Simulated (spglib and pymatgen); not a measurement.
Space group Pbam (No. 55); a = 5.9297 Å, b = 11.4714 Å, c = 3.5478 Å, α = β = γ = 90.00°

```csv
atom,site,symmetry,x,y,z
Er,4g,..m,0.1283,0.1501,0.0000
B,4h,..m,0.2900,0.3140,0.5000
B,4h,..m,0.3641,0.4702,0.5000
B,4h,..m,0.3871,0.0470,0.5000
B,4h,..m,0.4750,0.1917,0.5000
Os,4g,..m,0.1417,0.4061,0.0000
```

Problem. Generate every atomic position in the conventional cell.

Solution. 24 atoms, in fractional coordinates:

```csv
atom,x,y,z
Er,0.1283,0.1501,0.0000
Er,0.3717,0.6501,0.0000
Er,0.6283,0.3499,0.0000
Er,0.8717,0.8499,0.0000
B,0.2100,0.8140,0.5000
B,0.2900,0.3140,0.5000
B,0.7100,0.6860,0.5000
B,0.7900,0.1860,0.5000
B,0.1359,0.9702,0.5000
B,0.3641,0.4702,0.5000
B,0.6359,0.5298,0.5000
B,0.8641,0.0298,0.5000
B,0.1129,0.5470,0.5000
B,0.3871,0.0470,0.5000
B,0.6129,0.9530,0.5000
B,0.8871,0.4530,0.5000
B,0.0250,0.6917,0.5000
B,0.4750,0.1917,0.5000
B,0.5250,0.8083,0.5000
B,0.9750,0.3083,0.5000
Os,0.1417,0.4061,0.0000
Os,0.3583,0.9061,0.0000
Os,0.6417,0.0939,0.0000
Os,0.8583,0.5939,0.0000
```

Structure: Materials Project mp-1191929, relaxed with DFT. By spglib and pymatgen, symprec 0.01 Å.
